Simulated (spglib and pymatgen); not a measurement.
# Ce$_{3}$(TaN$_{3}$)$_{2}$: one structure

Ce3(TaN3)2: tetragonal, a = 4.0278 Å, b = 4.0278 Å, c = 19.8069 Å, α = 90.00°, β = 90.00°, γ = 90.00°.

Q: Give the spacings of the planes (1 2 -2) and (1 -1 2) and the angle between them.

A: d(1 2 -2) = 1.772 Å, d(1 -1 2) = 2.737 Å, angle between normals 110.4°; both lie in the zone [2 -4 -3].

Q: Compute d for (-1 2 1) and (3 -1 -2) and their interplanar angle.

A: d(-1 2 1) = 1.794 Å, d(3 -1 -2) = 1.263 Å, angle between normals 135.2°; both lie in the zone [-3 1 -5].

Q: Compute d for (322) and (0 -2 3) and their interplanar angle.

A: d(322) = 1.110 Å, d(0 -2 3) = 1.926 Å, angle between normals 119.6°; both lie in the zone [10 -9 -6].

Structure: Materials Project mp-867221, relaxed with DFT. By spglib and pymatgen, symprec 0.01 Å.
